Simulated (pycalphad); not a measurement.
Source of the numbers: pycalphad with the COST 507 light-alloy database (1999); pressure 1 atm. These are 1990s assessments: newer ones move some temperatures and phases. Phase fractions are per mole of atoms. Diffusion is slow at the low end, where real alloys seldom reach equilibrium.

Q: Give the equilibrium state of Mg-4.48Li-1.7Al (at.%) at 152 °C.

A: hcp, fraction 0.968, with 3.0 Li, 0.13 Al at.%; ALLI, fraction 0.032, with 49.9 Li, 49.0 Al at.%.

Q: Give the equilibrium state of Mg-4.48Li-1.7Al (at.%) at 627 °C.

A: liquid, fraction 0.656, with 4.9 Li, 2.2 Al at.%; hcp, fraction 0.344, with 3.6 Li, 0.66 Al at.%.

Database names, with the compositions (at.%) that they take in these runs: ALLI: Li 50 Al 49 Mg 1.
